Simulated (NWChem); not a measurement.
```json
[
 {"": "A", "SMILES": "Br[Si](Br)(Br)Br", "formula": "SiBr4", "geometry optimised at": "PBE0/def2-SVP"},
 {"": "B", "SMILES": "N#CO[SiH](F)F", "formula": "CHF2NOSi", "geometry optimised at": "PBE0/def2-SVP"},
 {"": "C", "SMILES": "[C@@H](F)(C#C)[SiH3]", "formula": "C3H5FSi", "geometry optimised at": "PBE-D3(BJ)/def2-SVP"},
 {"": "D", "SMILES": "[SiH2](C#C)OC#N", "formula": "C3H3NOSi", "geometry optimised at": "PBE0/def2-SVP"}
]
```

Rank by dipole moment, lowest first, as NWChem gives it at B3LYP/6-31G*. Flexible species stand in one conformer each, which need not be the lowest.

A (0.00 D), C (1.61 D), B (3.39 D), D (4.91 D)
